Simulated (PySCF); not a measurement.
Gas-phase reaction: 4 Ga(CH3)3 + N2H2 + 2 CH3NH2 ⇌ 4 Ga(CH3)3.NH3 + 2 C

Method: PySCF energies plus ideal-gas RRHO corrections (1 bar). † marks an energy on the PBE0/def2-TZVP geometry and frequencies; other levels use their own. CCSD(T) freezes the core. 6-31G* has spherical d functions here. Open shells (unrestricted): C (multiplicity 3, electronic degeneracy 9); the rest are closed-shell singlets. Spin-orbit splitting is ignored; it lowers the true energy and changes the entropy of C. B3LYP is the form with VWN-RPA correlation. Ga: all electrons, no relativistic terms. Adducts (Ga(CH3)3.NH3) have no counterpoise correction, and HF, PBE, BLYP, B3LYP and PBE0 lack dispersion. Methyl groups turn as free rotors in Ga(CH3)3. CCSD(T) isn't extrapolated to the basis-set limit. The harmonic model lacks anharmonicity and excited electronic states, which grow with temperature; levels with a mode under 35 cm⁻¹ are left out. Internal rotation in CH3NH2 is treated as a harmonic vibration of one conformer, which makes the entropy rough. Soft modes under 120 cm⁻¹ make the harmonic entropy rough for Ga(CH3)3.NH3.

ΔH° and ΔS° at 298 K: B3LYP/6-31G* 922 kJ, -96 J/K; B3LYP/def2-TZVP† 903 kJ, -110 J/K; BLYP/def2-TZVP† 947 kJ, -110 J/K; CCSD(T)/def2-SVP† 762 kJ, -110 J/K; HF/6-31G* 560 kJ, -112 J/K.

Problem. With the heat capacities included, give log10 K (1 bar) at 600, 800, 1000, 1200, 1400 K from B3LYP/6-31G*, B3LYP/def2-TZVP†, BLYP/def2-TZVP†, CCSD(T)/def2-SVP†, HF/6-31G*.

Solution. 
```tsv
T (K)	B3LYP/6-31G*	B3LYP/def2-TZVP†	BLYP/def2-TZVP†	CCSD(T)/def2-SVP†	HF/6-31G*
600	-84.0	-83.1	-86.9	-70.8	-53.3
800	-62.9	-62.4	-65.3	-53.2	-40.0
1000	-49.9	-49.7	-52.0	-42.3	-31.8
1200	-41.1	-41.1	-43.0	-34.9	-26.1
1400	-34.7	-34.8	-36.4	-29.5	-21.9
```
